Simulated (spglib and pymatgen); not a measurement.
An unreduced description of a crystal follows.

```xyz
18
Lattice="5.1356 0.0000 0.0000 -5.1356 0.0000 9.8782 -2.5678 -4.4475 9.8782" Properties=species:S:1:pos:R:3 pbc="T T T"
Cr     3.3487    -2.0222     5.0355
Cr     0.7809    -3.5047     9.9746
Gd     0.7809    -0.5397     2.5661
Gd     0.7809    -0.5397     7.5052
O     -0.8854    -3.3464     8.9049
O     -2.4829    -0.5794    11.0446
O     -0.1206    -2.1805     6.1054
O     -1.0909    -0.5794     8.9049
O     -1.0909    -0.5000     3.9658
O     -3.3844    -2.1409     8.9049
O     -2.6884    -3.3464    11.0446
O     -0.8167    -3.3861    13.8440
O     -3.4532    -2.1805    13.8440
O     -2.4829    -0.5000     6.1054
O     -0.1893    -2.1409    11.0446
O     -2.7571    -3.3861    15.9837
Te    -1.7869    -2.0222     9.9746
Te    -4.3546    -3.5047    14.9138
```

### Question
Find the space group, the conventional cell and the occupied Wyckoff positions.

### Answer
Trigonal, point group -3m, Pearson symbol hP18; the primitive cell holds 18 atoms. Sites, in one of the equivalent choices of origin:

Space group P-31c (No. 163); a = 5.136 Å, b = 5.136 Å, c = 9.878 Å, α = 90.00°, β = 90.00°, γ = 120.00°

```json
[
 {"atom": "Gd", "site": "2b", "symmetry": "-3..", "x": "0.0000", "y": "0.0000", "z": "0.0000"},
 {"atom": "Cr", "site": "2c", "symmetry": "3.2", "x": "0.3333", "y": "0.6667", "z": "0.2500"},
 {"atom": "Te", "site": "2d", "symmetry": "3.2", "x": "0.6667", "y": "0.3333", "z": "0.2500"},
 {"atom": "O", "site": "12i", "symmetry": "1", "x": "0.3689", "y": "0.0089", "z": "0.3583"}
]
```

Structure: Materials Project mp-1188719, relaxed with DFT. Worked out with spglib and pymatgen to 0.01 Å.
